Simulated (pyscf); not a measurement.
Optimised with ωB97X-D3(BJ)/def2-SVP in PySCF.

Question: `[SiH2]=[SiH2]` + `[GeH4]` → `[SiH3][SiH2][GeH3]`
Surface: singlet. Broken: Ge–H. Formed: Ge–Si, H–Si. Give ΔE‡ and ΔE from ωB97M-D3(BJ)/def2-TZVP, relative to the separated reactants.

Answer: ΔE‡ = 17.3 kcal/mol, ΔE = -54.0 kcal/mol. Zero-point energy shifts the barrier by +1.2 kcal/mol. It is an addition across a multiple bond or ene-type step, with an imaginary mode of 425i cm⁻¹. At the saddle there is also a short Ge–Si contact that neither side keeps. One saddle was located; it need not be the lowest between these sides. Elements up to Kr have no core potential and no relativistic terms here.
